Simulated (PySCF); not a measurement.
Gas-phase reaction: 3 SiH₂ + Si(OH)₄ = H₃SiOH + 3 H₂SiO

Method: PySCF energies plus ideal-gas RRHO corrections (1 bar). † marks an energy on the PBE0/def2-TZVP geometry and frequencies; other levels use their own. CCSD(T) freezes the core. 6-31G* has spherical d functions here. All species are closed-shell singlets. B3LYP is the form with VWN-RPA correlation. H₃SiOH, H₂SiO: computed as isolated molecules; such fragments, hydroxides, amides, oligomers or adducts are transient or little studied in the gas. CCSD(T) isn't extrapolated to the basis-set limit. Warning, large T1 diagnostic: H₂SiO (CCSD(T)/def2-SVP†).

```tsv
level	ΔH°(298 K), kJ
B3LYP/6-31G*	?
CCSD(T)/def2-SVP†	-18
HF/6-31G*	?
PBE/def2-SVP	-77
PBE/def2-TZVP†	-103
```

Fill in the missing entries.


- B3LYP/6-31G*, ΔH°(298 K), kJ: -75
- HF/6-31G*, ΔH°(298 K), kJ: 45
